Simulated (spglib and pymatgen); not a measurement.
Simulated powder pattern, Cu Kα1, λ = 1.54056 Å (kinematic, ideal powder, no thermal factors, no anomalous dispersion; the 14 strongest lines at most, above 1 %, up to 2θ = 90°):

```csv
2θ (°),I/Imax (%)
24.50,24
24.98,47
25.94,26
28.01,55
29.62,40
30.01,67
30.44,56
31.54,100
34.39,68
37.60,48
47.67,35
50.46,50
52.31,42
57.53,27
```

Question: Pick the candidate that matches the pattern.
A) RbNdO2, R-3m, hexagonal axes (No. 166), a = b = 3.6439 Å, c = 19.6670 Å, α = β = 90.00°, γ = 120.00°
B) Nd2HgO4, C2/m (No. 12), a = 13.9288 Å, b = 3.8125 Å, c = 10.3021 Å, α = γ = 90.00°, β = 121.30°
C) KNdO2, R-3m, hexagonal axes (No. 166), a = b = 3.6222 Å, c = 18.6997 Å, α = β = 90.00°, γ = 120.00°
D) CrHgO4, Cmcm (No. 63), a = 5.7565 Å, b = 8.7708 Å, c = 7.1527 Å, α = β = γ = 90.00°

Answer: B, Nd2HgO4, C2/m (No. 12), a = 13.9288 Å, b = 3.8125 Å, c = 10.3021 Å, α = γ = 90.00°, β = 121.30°

Other candidates: KNdO2, DFT-relaxed, Materials Project mp-754158; CrHgO4, DFT-relaxed, Materials Project mp-19380; RbNdO2, DFT-relaxed, Materials Project mp-7973.

Coordinates from mp-11691 of the Materials Project (computed, not measured). (spglib and pymatgen; tolerance 0.01 Å.)
